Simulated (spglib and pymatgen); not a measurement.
**NaAlSe2 in I4/mcm**

Space group I4/mcm (No. 140); a = b = 7.623 Å, c = 6.340 Å, α = β = γ = 90.00°

```json
[
 {"atom": "Na", "site": "4a", "symmetry": "422", "x": "0.0000", "y": "0.0000", "z": "0.2500"},
 {"atom": "Al", "site": "4b", "symmetry": "-42m", "x": "0.0000", "y": "0.5000", "z": "0.2500"},
 {"atom": "Se", "site": "8h", "symmetry": "m.2m", "x": "0.3317", "y": "0.1683", "z": "0.0000"}
]
```

### Question
What layers does a cut along (101) meet, and what is the surface unit cell?

### Answer
Surface mesh 6.254 Å × 6.254 Å, angle 104.9°, area 37.79 Å². The stacking repeats (up to a lateral shift) every 4.875 Å. Layers (atoms within 0.1 Å grouped), per mesh:

```csv
layer,height (Å),atoms,formal charge,gap to next (Å)
1,0.00,Se,-2,0.40
2,0.40,Al Na,+4,0.40
3,0.80,Se,-2,1.64
4,2.44,Se,-2,0.40
5,2.84,Al Na,+4,0.40
6,3.23,Se,-2,1.64
```

With formal charges Na +1, Al +3, Se -2: the layers are charged, but a repeat unit that starts at layer 1 has no dipole, Tasker type II (non-polar for that cut).

Structure: Materials Project mp-10166, relaxed with DFT. (spglib and pymatgen; tolerance 0.01 Å.)
